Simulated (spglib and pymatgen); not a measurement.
**HoGa3 in Pm-3m**

Space group Pm-3m (No. 221); a = b = c = 4.2275 Å, α = β = γ = 90.00°

| atom | site | symmetry | x | y | z |
|---|---|---|---|---|---|
| Ho | 1a | m-3m | 0.0000 | 0.0000 | 0.0000 |
| Ga | 3c | 4/mm.m | 0.0000 | 0.5000 | 0.5000 |

**Question.** Expand the sites to the full conventional cell.

**Answer.** 4 atoms, in fractional coordinates:

```json
[
 {"atom": "Ho", "x": "0.0000", "y": "0.0000", "z": "0.0000"},
 {"atom": "Ga", "x": "0.0000", "y": "0.5000", "z": "0.5000"},
 {"atom": "Ga", "x": "0.5000", "y": "0.0000", "z": "0.5000"},
 {"atom": "Ga", "x": "0.5000", "y": "0.5000", "z": "0.0000"}
]
```

Structure: Materials Project mp-2688, relaxed with DFT. (spglib and pymatgen; tolerance 0.01 Å.)
